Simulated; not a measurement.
Step by step: reaction energy

We look at the reaction energy. Reaction: TaC (rock salt) → Ta (bcc) + C (atom). A negative value means that the right-hand side lies lower.

TaC (rock salt, Fm-3m), 2 atoms in the cell. Conventional cell: a = b = c = 4.476 Å, α = β = γ = 90.00°.

An isolated C atom (triplet) in a box of 11 × 11 × 12 Å.

The program with PAW potentials; structures come from PBE relaxations, nuclei static, no net charge. The program runs with its default PAW set. A dispersion term (D3(BJ), or D4 for r2SCAN) was computed beside these levels and is taken off wherever the name lacks it. Spin-orbit coupling is left out.

Total energies of the cells in eV, at zero smearing width. They compare only within one column; the weights balance every element.

```csv
cell,atoms,weight,PBE
Ta (bcc),1,+1,-9932.25093
TaC (rock salt),2,−1,-10184.38095
C (atom),1,+1,-243.08132
```

PBE: (-9932.25093) − (-10184.38095) + (-243.08132) = 9.049 eV.

What follows from the PBE value: Per mole of the reaction as written, 9.049 eV × 96.485 = 873.1 kJ.
